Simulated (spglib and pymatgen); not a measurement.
Ce$_{4}$Te$_{3}$N$_{2}$ structure problem

Space group Pnma (No. 62); a = 7.422 Å, b = 11.717 Å, c = 11.529 Å, α = β = γ = 90.00°

| atom | site | symmetry | x | y | z |
|---|---|---|---|---|---|
| Ce | 8d | 1 | 0.1491 | 0.0501 | 0.3919 |
| Ce | 4c | .m. | 0.2244 | 0.2500 | 0.0294 |
| Ce | 4c | .m. | 0.0859 | 0.2500 | 0.6583 |
| Te | 4c | .m. | 0.4186 | 0.2500 | 0.2708 |
| Te | 8d | 1 | 0.0699 | 0.5780 | 0.1367 |
| N | 8d | 1 | 0.0548 | 0.6217 | 0.4669 |

Primitive lattice vectors (Å):
```
 7.4218   0.0000   0.0000
 0.0000  11.7167   0.0000
 0.0000   0.0000  11.5292
```

**Question.** Compute the reciprocal basis b1, b2, b3 (a_i·b_j = 2π δ_ij).

**Answer.** rows in 1/Å:
```
0.8466  0.0000  0.0000
0.0000  0.5363  0.0000
0.0000  0.0000  0.5450
```

Zone volume 0.2474 Å⁻³.

**Question.** How many irreducible k-points remain of a Γ-centred 6×4×4 mesh, with time reversal?

**Answer.** 36 of 96.

Structure: Materials Project mp-641183, relaxed with DFT. Worked out with spglib and pymatgen to 0.01 Å.
